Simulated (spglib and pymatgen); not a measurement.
**NaHSeO4: a form to analyse**

Space group P1 (No. 1); a = 5.1865 Å, b = 5.7767 Å, c = 6.6877 Å, α = 89.23°, β = 73.63°, γ = 82.81°

| atom | site | symmetry | x | y | z |
|---|---|---|---|---|---|
| Na | 1a | 1 | 0.0302 | 0.7474 | 0.8410 |
| Na | 1a | 1 | 0.9677 | 0.2484 | 0.1520 |
| H | 1a | 1 | 0.4692 | 0.9618 | 0.4862 |
| H | 1a | 1 | 0.9687 | 0.4869 | 0.5202 |
| Se | 1a | 1 | 0.3733 | 0.7031 | 0.2526 |
| Se | 1a | 1 | 0.6371 | 0.2736 | 0.7251 |
| O | 1a | 1 | 0.7006 | 0.6293 | 0.1492 |
| O | 1a | 1 | 0.3216 | 0.3814 | 0.8377 |
| O | 1a | 1 | 0.2310 | 0.8773 | 0.1059 |
| O | 1a | 1 | 0.7863 | 0.1241 | 0.8824 |
| O | 1a | 1 | 0.2170 | 0.4689 | 0.3317 |
| O | 1a | 1 | 0.8037 | 0.5226 | 0.6505 |
| O | 1a | 1 | 0.3226 | 0.8542 | 0.4923 |
| O | 1a | 1 | 0.6820 | 0.1271 | 0.5011 |

Compute the powder pattern for Cu Kα radiation (λ = 1.54184 Å).

Simulated powder pattern, Cu Kα, λ = 1.54184 Å (kinematic, ideal powder, no thermal factors, no anomalous dispersion; the 30 strongest lines at most, above 1 %, up to 2θ = 90°):

```tsv
2θ (°)	I/Imax (%)	hkl
15.46	17	(010)
17.97	28	(100)
19.35	37	(101)
20.55	81	(0 -1 1)
21.02	85	(011)
22.23	81	(110)
23.58	46	(111)
25.26	40	(1 -1 0)
25.69	71	(-1 0 1)
26.08	100	(1 -1 1)
27.81	46	(002)
28.59	30	(102)
28.71	32	(1 1 -1)
31.22	35	(020)
31.48	21	(-1 1 1)
31.65	15	(0 -1 2)
31.84	62	(112)
34.14	14	(120)
35.08	24	(201)
38.69	21	(1 2 -1)
41.63	13	(2 -1 0)
44.51	16	(221)
45.62	16	(013)
47.77	14	(203)
50.65	13	(2 -2 1)
54.88	17	(132)
54.98	15	(104)
55.42	14	(0 -3 2)
55.88	17	(300)+(223)
61.32	13	(320)
```

Structure: Materials Project mp-1220802, relaxed with DFT. (spglib and pymatgen; tolerance 0.01 Å.)
